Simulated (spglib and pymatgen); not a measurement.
```cif
data_Cl4I4Pb4
_chemical_formula_sum 'Pb4 I4 Cl4'
_space_group_name_H-M_alt 'Pnma'
_space_group_IT_number 62
_space_group_name_Hall '-P 2ac 2n'
_cell_length_a 8.33019
_cell_length_b 4.63238
_cell_length_c 9.87218
_cell_angle_alpha 90.000
_cell_angle_beta 90.000
_cell_angle_gamma 90.000
loop_
_atom_site_label
_atom_site_type_symbol
_atom_site_symmetry_multiplicity
_atom_site_Wyckoff_symbol
_atom_site_fract_x
_atom_site_fract_y
_atom_site_fract_z
_atom_site_occupancy
Pb1 Pb 4 c 0.20364 0.25000 0.12261 1
I1 I 4 c 0.03209 0.75000 0.33030 1
Cl1 Cl 4 c 0.36037 0.25000 0.44182 1
```

Q: Decompose the zone-centre vibrations into irreducible representations and say which are IR or Raman active.

A: Point group mmm, 12 atoms in the primitive cell, 36 modes. Γ = 6Ag + 3B1g + 6B2g + 3B3g + 3Au + 6B1u + 3B2u + 6B3u. Acoustic: B1u + B2u + B3u. IR active: 5B1u + 2B2u + 5B3u. Raman active: 6Ag + 3B1g + 6B2g + 3B3g. Silent: 3Au. (Labels as in phonopy's character tables, standard setting.)

Structure: Materials Project mp-23053, relaxed with DFT. Analysis: spglib and pymatgen, 0.01 Å.
